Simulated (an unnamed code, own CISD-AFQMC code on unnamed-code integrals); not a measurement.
Series nitrenes, diatomics and small unsaturated species, computed as singlets and as triplets. Gas-phase values, no solvent. One relaxed conformer stands for each flexible species; it need not be the lowest. Strings in code marks are SMILES.

Quantity: adiabatic spin-state energy, in eV. The DFT solution of `[BH]` is unstable or spin-contaminated; the geometry comes from it. HF references are unrestricted for open shells and restricted for singlets. The restricted reference of `[BH]` is unstable towards unrestricted orbitals. AFQMC values (own CISD-AFQMC code on the unnamed code integrals) carry a statistical error of up to ±0.003 eV (one standard error) and the bias of the phaseless constraint.

Case: `[BH]`: multiplicity 3 minus multiplicity 1. The other species in the difference include `[BH]` (neutral, multiplicity 1). Geometry of `[BH]` (neutral, multiplicity 3, Å):

```xyz
2

B      0.5960     0.0000     0.0000
H     -0.5960     0.0000     0.0000
```

Give the adiabatic spin-state energy at the level composite: frozen-core CCSD(T) with HF/cc-pV5Z and the correlation energy extrapolated as X^-3 from cc-pVQZ and cc-pV5Z, plus phaseless AFQMC minus CCSD(T) in cc-pVDZ // B3LYP-D3(BJ)/def2-TZVP (unnamed code).

1.33 eV.
